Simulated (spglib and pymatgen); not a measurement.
SnTePbSe: trigonal, a = 4.4739 Å, b = 4.4739 Å, c = 21.9219 Å, α = 90.00°, β = 90.00°, γ = 120.00°.

Compute d for (201) and (123) and their interplanar angle.

d(201) = 1.930 Å, d(123) = 1.436 Å, angle between normals 40.9°; both lie in the zone [-2 -5 4].

Give the spacings of the planes (213) and (310) and the angle between them.

d(213) = 1.436 Å, d(310) = 1.075 Å, angle between normals 12.5°; both lie in the zone [-3 9 -1].

Compute d for (012) and (1 2 -1) and their interplanar angle.

d(012) = 3.653 Å, d(1 2 -1) = 1.461 Å, angle between normals 29.9°; both lie in the zone [-5 2 -1].

Structure: Materials Project mp-1218892, relaxed with DFT. (spglib and pymatgen; tolerance 0.01 Å.)
